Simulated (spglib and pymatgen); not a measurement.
A powder of K3WF6 is cubic.

Simulated powder pattern, Cu Kα, λ = 1.54184 Å (kinematic, ideal powder, no thermal factors, no anomalous dispersion; the 18 strongest lines at most, above 1 %, up to 2θ = 90°):

```csv
2θ (°),I/Imax (%)
17.01,72
19.66,54
27.95,100
32.90,34
39.94,45
43.69,12
44.89,25
49.45,39
52.67,17
57.76,27
60.67,17
61.63,12
65.36,19
72.53,8.4
75.13,9.6
79.42,21
81.96,8.5
89.50,6.9
```

### Question
Index the lines and give the lattice centring and cell parameters.

### Answer
With 1/d² = (h² + k² + l²)/a², the values of sin²θ stand in the ratios 3 : 4 : 8 : 11 : 16 : 19 : 20 : 24 : 27 : 32 : 35 : 36 : 40 : 48 : 51 : 56 : 59 : 68. Centring F, a = b = c = 9.030 Å, α = β = γ = 90.00°. Lines: 17.01° (111), 19.66° (200), 27.95° (220), 32.90° (311), 39.94° (400), 43.69° (331), 44.89° (420), 49.45° (422), 52.67° (511)+(333), 57.76° (440), 60.67° (531), 61.63° (442)+(600), 65.36° (620), 72.53° (444), 75.13° (551)+(711), 79.42° (642), 81.96° (553)+(731), 89.50° (644)+(820). The structure behind the pattern has space group Fm-3m (No. 225); the lines alone need not fix it.

Structure: Materials Project mp-555403, relaxed with DFT. Worked out with spglib and pymatgen to 0.01 Å.
